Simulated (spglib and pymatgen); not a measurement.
The cell below is in an arbitrary setting: basis, origin, orientation and order of atoms are not standard.

```cif
data_H12AsCsMgO10
_chemical_formula_sum 'As1 Cs1 H12 Mg1 O10'
_space_group_name_H-M_alt 'P 1'
_space_group_IT_number 1
_cell_length_a 7.16417
_cell_length_b 7.16416
_cell_length_c 7.16417
_cell_angle_alpha 120.000
_cell_angle_beta 120.000
_cell_angle_gamma 60.000
loop_
_space_group_symop_operation_xyz
  'x, y, z'
loop_
_atom_site_label
_atom_site_type_symbol
_atom_site_fract_x
_atom_site_fract_y
_atom_site_fract_z
_atom_site_occupancy
As1 As 0.74436 0.85172 0.47923 1
Cs1 Cs 0.24436 0.35172 0.97923 1
H1 H 0.73324 0.24946 0.85473 1
H2 H 0.73324 0.24946 0.49035 1
H3 H 0.73324 0.84060 0.85473 1
H4 H 0.73324 0.47622 0.08149 1
H5 H 0.73324 0.84060 0.08149 1
H6 H 0.73324 0.47622 0.49035 1
H7 H 0.14210 0.47622 0.49035 1
H8 H 0.14210 0.84060 0.85473 1
H9 H 0.14210 0.84060 0.49035 1
H10 H 0.36886 0.84060 0.08149 1
H11 H 0.36886 0.84060 0.49035 1
H12 H 0.36886 0.24946 0.49035 1
Mg1 Mg 0.99436 0.10172 0.22923 1
O1 O 0.64751 0.75487 0.18868 1
O2 O 0.64751 0.14227 0.57608 1
O3 O 0.78974 0.30634 0.43385 1
O4 O 0.03491 0.75487 0.57608 1
O5 O 0.19898 0.89710 0.43385 1
O6 O 0.78974 0.30634 0.02461 1
O7 O 0.78974 0.89710 0.02461 1
O8 O 0.64751 0.75487 0.57608 1
O9 O 0.19898 0.89710 0.02461 1
O10 O 0.19898 0.30634 0.43385 1
```

Q: What is the symmetry of this crystal? Give space group, standard cell and sites.

A: Cubic, point group -43m, Pearson symbol cF100; the primitive cell holds 25 atoms. Sites, in one of the equivalent choices of origin:

Space group F-43m (No. 216); a = 10.1317 Å, b = 10.1317 Å, c = 10.1317 Å, α = 90.00°, β = 90.00°, γ = 90.00°

```csv
atom,site,symmetry,x,y,z
Cs,4c,-43m,0.2500,0.2500,0.2500
Mg,4a,-43m,0.0000,0.0000,0.0000
H,48h,..m,0.0567,0.0567,0.7389
As,4d,-43m,0.7500,0.7500,0.7500
O,24f,2.mm,0.0000,0.0000,0.2046
O,16e,.3m,0.6532,0.6532,0.6532
```

Structure: Materials Project mp-1193046, relaxed with DFT. Analysis: spglib and pymatgen, 0.01 Å.
